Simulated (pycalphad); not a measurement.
## Effect of Ti content in Nb-Ti

CALPHAD calculation (pycalphad, COST 507 light-alloy database (1999)), 1 atm. The database dates from 1999; later assessments differ in places, in temperatures and in the compounds included. Amounts are mole fractions of atoms. Kinetics are ignored, which matters at the lower temperatures.

| alloy | liquidus (K) | first solid | solidus (K) | phases at 525 K |
|---|---|---|---|---|
| Nb-10.95Ti (at.%) | 2646 | bcc | 2579 | bcc 0.90, hcp 0.10 |
| Nb-21.9Ti (at.%) | 2549 | bcc | 2454 | bcc 0.79, hcp 0.21 |
| Nb-43.8Ti (at.%) | 2370 | bcc | 2256 | bcc 0.57, hcp 0.43 |
| Nb-65.7Ti (at.%) | 2188 | bcc | 2093 | hcp 0.65, bcc 0.35 |
